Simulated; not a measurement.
Diatomics of Be, each in the spin that came lowest. Constants are fits to seven points; singlets stay restricted, spin–orbit terms are absent, and elements to Kr are non-relativistic.

Comparison levels: CCSD(T)/CBS(aug-cc-pV(T+d)Z, aug-cc-pV(Q+d)Z) for BeCl (2S+1 = 2); CCSD(T)/CBS(aug-cc-pVQZ, aug-cc-pV5Z) for Be2 (2S+1 = 1), BeO (2S+1 = 1); CCSD(T)/CBS(aug-cc-pVTZ, aug-cc-pVQZ) for BeN (2S+1 = 4); CCSD(T)/def2-QZVPP for BeAl (2S+1 = 2). Inner cores are frozen. CBS: X⁻³ on the correlation energy.

Programs: the unnamed code. Each number belongs to the level named with it.

Q: Order BeCl (2S+1 = 2), BeAl (2S+1 = 2), Be2 (2S+1 = 1), BeO (2S+1 = 1), BeN (2S+1 = 4) by the bond length r_e at the comparison level, lowest first.

A: BeO (2S+1 = 1) (1.336 Å), BeN (2S+1 = 4) (1.604 Å), BeCl (2S+1 = 2) (1.804 Å), BeAl (2S+1 = 2) (2.419 Å), Be2 (2S+1 = 1) (2.491 Å)

Coupled-cluster runs raised doubts (unstable or contaminated determinant, T1, other roots) for Be2 (2S+1 = 1).
